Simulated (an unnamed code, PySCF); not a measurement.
Pulling on the C1–H3 bond in C2H2 (SMILES [C]=C) (multiplicity 1 held, fragments rigid). Energies count from the point at 1.087 Å.
Geometry at that point (charge 0, multiplicity 1):
```xyz
4

C     -0.4346     0.0654     0.1788
C      0.7478    -0.1125    -0.3076
H     -0.6015     0.7928     0.9696
H     -1.2774    -0.5101    -0.1966
```

Restricted levels (R-, RO-) in cc, def2 and unpolarised 6-31G sets keep to the state of the molecule at rest. U- levels take the lowest unrestricted solution at each point, which mixes spins at long bonds. Left out are points that failed, MP2 points that dive below the minimum, coupled-cluster points behind a jump of the amplitudes or a sharp parting from full CI or MRCI, small-basis points behind a change of solution, and semi-empirical points at long bonds. Curves can end on different states.

Correlated levels freeze the cores. Rows in 3-21G, 6-31G* carry no dispersion term and start afresh at each structure (6-31G* with six Cartesian d functions). MP2/6-31G* freezes PySCF's default core.

Programs: unnamed code (Gaussian basis) for Hartree–Fock, density functionals and correlated methods; PySCF for 3-21G rows, 6-31G* rows. Values without a source in brackets are computed.

Energies in kcal/mol.

```tsv
R (Å)	R-HF/3-21G	R-PBE/cc-pVTZ	R-BP86/6-31G*	R-MP2/6-31G*	U-SCS-MP2/cc-pVTZ
0.870	28.7	30.5	32.5	31.0	29.1
0.979	5.0	6.5	7.1	6.2	5.6
1.087	0.0	0.0	0.0	0.0	0.0
1.196	5.1	3.1	2.9	4.0	4.2
1.305	15.4	11.3	10.9	13.4	13.5
1.468	35.2	27.6	27.0	31.6	32.1
1.631	56.6	44.9	44.1	50.7	57.9
1.903	91.1	70.7	69.4	79.5	94.1
2.175	121.6	90.6	89.1	102.3	107.7
2.501	151.7	107.1	105.6	121.4	113.5
2.936	182.0	120.4	left out	134.1	115.7
3.480	207.5	128.9	left out	133.9	116.3
```

Doubts at one or more of the structures used: a restricted determinant that unrestricted orbitals would lower (R-HF/3-21G, R-PBE/cc-pVTZ, R-BP86/6-31G*, R-MP2/6-31G*); a spin-contaminated determinant (U-SCS-MP2/cc-pVTZ).

The unnamed code is a first-principles code.
